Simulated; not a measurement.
Output of a run (abridged):

```
WARN basis.ecutwfc = 420 eV, the default
WARN dft: RAYON_NUM_THREADS=1 ignored (pool sized by the plan → 1); use --threads N
Pseudopotentials: kind: paw
Pseudopotential: Zn, paw, valence charge 12
Pseudopotential: S, paw, valence charge 6
Crystal: 12 atoms, lattice volume = 400.628 Å³
Basis set: ecut = 420 eV, 7811 PW (Γ), exchange–correlation on 54×54×432 points (8 copies of the dense FFT grid, shifted against one another)
Bands: 66, of which v1, the nominal top of the filled ones, is band 54 counted from 1 (53 counted from 0)
Symmetry: 1 space group operations
Space group: P1 (ITA 1), of the structure as read, at distance tolerance 7.4e-5 Å
k-points: 13 of 25 (time reversal used)
PAW frozen core: Zn, regenerated for the run's functional, and the local potential with it
PAW frozen core: S, regenerated for the run's functional, and the local potential with it
Initial density: superposition of atomic densities (neutral atoms: chi_scale 0, normalization atom)
Initial wavefunctions: pseudopotential atomic-orbital guess
Eigensolver: davidson
Functional: x = revpbe(κ = 1.245, μ = 0.2195149727645171), c = pbe(β = 0.06672455060314922)
SCF iter   1: F=—  HF=-25374.072996 eV  |F-HF|=—  |Δ(HF+E_count)|=         —  Δρ=4.31e-2  dr2=1.14e2  ethr=3.10e-3  p=0.000 e·Å  D=1.02e-6 V/Å  ΔV_dip=-0.00 eV  dr2_dipole=1.52e2  V_vac-E_F(+/−)=6.06/6.06 eV  ⟨swp⟩=11.7  Hψ=4860  notcnv=0
all-band conjugate gradients solve this SCF's bands
efield: sawtooth ramp at fractional position 0.9500 (placed from the atoms, in the widest stretch of the axis that holds none …
preconditioner: auto → LDOS
SCF iter   2: F=—  HF=-25403.923048 eV  |F-HF|=—  |Δ(HF+E_count)|=    2.99e1  S|Δr|=    0.00e0  Δρ=9.49e-2  dr2=2.14e3  ethr=3.10e-3  p=-0.888 e·Å  D=-4.01e-1 V/Å  ΔV_dip=12.80 eV  dr2_dipole=3.20e3  V_vac-E_F(+/−)=10.80/-2.00 eV  ⟨swp⟩=12.2  [...]
   [... lines left out ...]
SCF iter  17: F=-25369.665828 eV  HF=-25369.665828 eV  |F-HF|=1.68e-8  |Δ(HF+E_count)|=   1.16e-7  S|Δr|=    0.00e0  Δρ=2.61e-6  dr2=5.46e-8  ethr=9.26e-11  p=-0.140 e·Å  D=-6.34e-2 V/Å  ΔV_dip=2.02 eV  dr2_dipole=3.26e-8  V_vac-E_F(+/−)=7.11/5.09 [...]
WARN: efield: at this solve's end the planar-averaged density reaches 1.81e-5 e/Å³ inside the ramp window [0.9186, 0.0813] (bound 1e-5 e/Å³) …
SCF 1 converged in 17 iterations: F = -25369.665828 eV  dr2 = 5.46e-8
SCF converged after 17 iterations
Stability not checked (fill_not_monotonic)
Free energy (F): -25369.665828 eV
Harris-Foulkes:  -25369.665828 eV  (|F-HF|=1.68e-8)
Internal energy: -25369.665260 eV  (E = F + TS)
E sigma→0 (E₀):  -25369.665686 eV
Entropy (-TS):   -0.000569 eV (-0.047 meV/atom)
Fermi energy:    1.412566 eV
Dipole field:    D = -0.063202 V/Å  (p = -0.139930 e·Å, saw-weighted, corrected)
Work function:   Φ+ = 7.1084 eV   Φ− = 5.0920 eV
Levels:          The Fermi level and band energies are counted from a zero that moves with the ramp; work functions are not
Vacuum region:   at the solve's end the planar-averaged density reaches 1.81e-5 e/Å³ inside the ramp window [0.9186, 0.0813] (bound 1e-5 e/Å³) …
--- Per-component energies (eV) ---
  E_band       = -509.175569
  E_kinetic    = 1511.632260
  E_local      = -88768.596897  (includes V_loc(G=0)·N_el)
  E_nonlocal   = 5126.792603
  E_hartree    = 42495.550992
  E_xc         = -1000.406734
  E_vxc        = -793.954418  (∫ρ·V_xc dr)
  E_paw        = -15075.106336  (= ΣΔE_a)
  E_vpaw       = -2573.549362  (= ΣTr[D̂ρ^β])
  E_aug_tail   = -0.001520  (compensation charges beyond the density's cutoff)
  E_efield     = 0.004422  (sawtooth field / dipole correction)
  E_vefield    = -2.593207  (∫n·V_field dr)
  E_ewald      = 30340.972458
  E_core_change = -0.506510  (= ΣΔE_core)
  E_smearing   = -0.000569  (= −TS)
  E_closure    = -0.000000  (closes the sum)
  Σ components = -25369.665828   (vs F -25369.665828, Δ=0.00e0)
--- Forces (eV/Å), atoms counted from 1 ---
  atom   1  Zn     0.16847979     0.28754601     0.30670398
  atom   2  Zn    -0.00424650     0.00372965    -1.30865111
  atom   3  Zn    -0.08267425     0.24882422    -0.69027970
   [... lines left out ...]
  atom   8  S     -0.67839967     0.42397518     1.07812416
  atom   9  S     -0.19183343    -0.28629167    -0.01954172
  atom  10  S     -0.02593698    -0.02518526     0.01173141
  atom  11  S      0.14652932    -0.27502981     1.13615939
  atom  12  S      0.28650212    -0.35907820    -1.08891861
  max |Σ_I F_I| component: 2.29e-5 eV/Å
--- Band table (eV; the first three rows and the last of 13) ---
  k-point 0: bands = ["-12.8090", "-12.5619", "-12.1516", "-11.9956", "-11.3459", "-9.7693", "-6.1427", "-6.0664", "-6.0398", "-6.0021", "-5.9542", "-5.9165", "-5.8757", "-5.8387", "-5.7969", "-5.5879", "-5.5851", "-5.5674", "-5.5455", "-5.5147", [...]
  k-point 1: bands = ["-12.5699", "-12.3475", "-11.9684", "-11.8276", "-11.1424", "-9.6516", "-6.1028", "-6.0585", "-6.0144", "-5.9634", "-5.9238", "-5.9099", "-5.8266", "-5.8164", "-5.7418", "-5.6174", "-5.5775", "-5.5661", "-5.5438", "-5.5066", [...]
  k-point 2: bands = ["-12.0976", "-11.9486", "-11.6918", "-11.5151", "-10.7674", "-9.4537", "-6.0801", "-6.0266", "-5.9874", "-5.9327", "-5.8804", "-5.7964", "-5.7429", "-5.7187", "-5.6766", "-5.5911", "-5.5371", "-5.5086", "-5.4928", "-5.4674", [...]
  k-point 12: bands = ["-12.1836", "-12.0130", "-11.7380", "-11.5672", "-10.8623", "-9.4911", "-6.0165", "-5.9909", "-5.9440", "-5.9138", "-5.8644", "-5.8456", "-5.7715", "-5.7240", "-5.6737", "-5.6222", "-5.5753", "-5.5606", "-5.5090", "-5.4815", [...]
```

The structure:

```
CELL_PARAMETERS angstrom
      3.80796     0.00000     0.00000
     -1.90398     3.29779     0.00000
      0.00000     0.00000    31.90260
ATOMIC_POSITIONS crystal
  Zn 0.32783 0.66218 0.51242
  Zn 0.66710 0.32683 0.22024
  Zn 0.65822 0.32331 0.41711
  Zn 0.33209 0.65467 0.70756
  Zn 0.98847 0.00832 0.31807
  Zn 0.99942 0.99019 0.60889
  S  0.33935 0.67632 0.58535
  S  0.67309 0.31923 0.29033
  S  0.67500 0.34417 0.48819
  S  0.34696 0.67995 0.77970
  S  0.99706 0.01053 0.38777
  S  0.99540 0.00429 0.68446
```

Problem. Write an input that gives this output.

Solution. Other spellings and defaults could give the same log, and not every line can be read from it. The input that was run (DFT, revPBE, plane waves, PAW files made with PBE):

Input for the program:
```yaml
# ZnS
crystal:
  lattice:
    - [3.807960, 0.000000, 0.000000]
    - [-1.903980, 3.297790, 0.000000]
    - [0.000000, 0.000000, 31.902600]
  atoms:
    - { symbol: Zn, position_ang: [-0.012391, 2.183717, 16.347530] }
    - { symbol: Zn, position_ang: [1.918007, 1.077820, 7.026101] }
    - { symbol: Zn, position_ang: [1.890909, 1.066199, 13.306957] }
    - { symbol: Zn, position_ang: [0.018090, 2.158961, 22.573067] }
    - { symbol: Zn, position_ang: [-0.059737, 0.027448, 10.147228] }
    - { symbol: Zn, position_ang: [0.016475, -0.032361, 19.425078] }
    - { symbol: S, position_ang: [0.004537, 2.230371, 18.674251] }
    - { symbol: S, position_ang: [1.955294, 1.052770, 9.262378] }
    - { symbol: S, position_ang: [1.915078, 1.135004, 15.574594] }
    - { symbol: S, position_ang: [0.026587, 2.242339, 24.874617] }
    - { symbol: S, position_ang: [-0.031261, 0.034742, 12.370935] }
    - { symbol: S, position_ang: [-0.025668, 0.014151, 21.836054] }
kpoints:
  mp_grid: { grid: [5, 5, 1] }
hamiltonian:
  xc: revpbe
  pseudopotentials: { paw: { folder: ./paw }, kind: paw }
efield:
  axis: 3
  dipole_correction: true
scf:
  occupations: { method: methfessel_paxton, width: 0.272 }
output:
  forces: true
  eigenvalues: true
```

The starting cell comes from a database of computed structures (which also holds hypothetical and non-ambient phases and stackings), without a prior relaxation at this level. The slab is cut from that crystal, and its faces are unrelaxed. Its atoms were displaced at random. Spin polarisation is off, though cut faces can carry moments; the slab shows no gap. Forces in this geometry exceed 1 eV/Å.

The program is a code for electronic structure.
